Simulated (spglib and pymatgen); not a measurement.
```cif
data_Ce2Ga2Zn2
_chemical_formula_sum 'Ce2 Zn2 Ga2'
_space_group_name_H-M_alt 'P63/mmc'
_space_group_IT_number 194
_space_group_name_Hall '-P 6c 2c'
_cell_length_a 4.47235
_cell_length_b 4.47235
_cell_length_c 7.46365
_cell_angle_alpha 90.000
_cell_angle_beta 90.000
_cell_angle_gamma 120.000
loop_
_atom_site_label
_atom_site_type_symbol
_atom_site_symmetry_multiplicity
_atom_site_Wyckoff_symbol
_atom_site_fract_x
_atom_site_fract_y
_atom_site_fract_z
_atom_site_occupancy
Ce1 Ce 2 a 0.00000 0.00000 0.00000 1
Zn1 Zn 2 d 0.66667 0.33333 0.25000 1
Ga1 Ga 2 c 0.33333 0.66667 0.25000 1
```

**Question.** How many optical modes are there at Γ, of which symmetry, and which show in IR and Raman spectra?

**Answer.** Point group 6/mmm, 6 atoms in the primitive cell, 18 modes. Γ = 2B1g + 2E2g + 3A2u + B2u + 3E1u + E2u. Acoustic: A2u + E1u. IR active: 2A2u + 2E1u. Raman active: 2E2g. Silent: 2B1g + B2u + E2u. (Labels as in phonopy's character tables, standard setting.)

Structure: Materials Project mp-1018671, relaxed with DFT. (spglib and pymatgen; tolerance 0.01 Å.)
